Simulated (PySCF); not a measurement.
Gas-phase reaction: TeF4 + H2 = H2Te + 4 F

Computed with PySCF and rigid-rotor harmonic-oscillator thermochemistry at 1 bar. † marks an energy on the PBE0/def2-TZVP geometry and frequencies. MP2 and CCSD(T) freeze the core. Open shells (unrestricted): F (multiplicity 2, electronic degeneracy 6); the rest are closed-shell singlets. Spin-orbit splitting is ignored; it lowers the true energy and changes the entropy of F. Te: scalar-relativistic def2 core potential, no spin-orbit coupling. MP2 isn't extrapolated to the basis-set limit; its ΔH°(298 K) is 1201.8 kJ in def2-SVP and 1375.3 kJ in def2-TZVPP. CCSD(T) isn't extrapolated to the basis-set limit; its ΔH°(298 K) is 1086.5 kJ in def2-SVP and 1261.3 kJ in def2-TZVPP. The harmonic model lacks anharmonicity and excited electronic states, which grow with temperature; levels with a mode under 35 cm⁻¹ are left out.

ΔH° and ΔS° at 298 K: CCSD(T)/def2-SVP† 1086 kJ, 412 J/K; CCSD(T)/def2-TZVPP† 1261 kJ, 412 J/K; HF/def2-TZVP† 722 kJ, 412 J/K; M06-2X/def2-TZVP† 1348 kJ, 412 J/K; MP2/def2-SVP† 1202 kJ, 412 J/K; PBE0/def2-SVP† 1185 kJ, 412 J/K.

**Question.** With the heat capacities included, give log10 K (1 bar) at 800, 1000, 1200, 1400, 1600 K from CCSD(T)/def2-SVP†, CCSD(T)/def2-TZVPP†, HF/def2-TZVP†, M06-2X/def2-TZVP†, MP2/def2-SVP†, PBE0/def2-SVP†.

**Answer.** 
| T (K) | CCSD(T)/def2-SVP† | CCSD(T)/def2-TZVPP† | HF/def2-TZVP† | M06-2X/def2-TZVP† | MP2/def2-SVP† | PBE0/def2-SVP† |
|---|---|---|---|---|---|---|
| 800 | -49.5 | -60.9 | -25.7 | -66.6 | -57.0 | -55.9 |
| 1000 | -35.3 | -44.4 | -16.3 | -49.0 | -41.3 | -40.5 |
| 1200 | -25.9 | -33.5 | -10.0 | -37.3 | -30.9 | -30.2 |
| 1400 | -19.1 | -25.7 | -5.6 | -28.9 | -23.4 | -22.8 |
| 1600 | -14.1 | -19.8 | -2.2 | -22.6 | -17.9 | -17.3 |
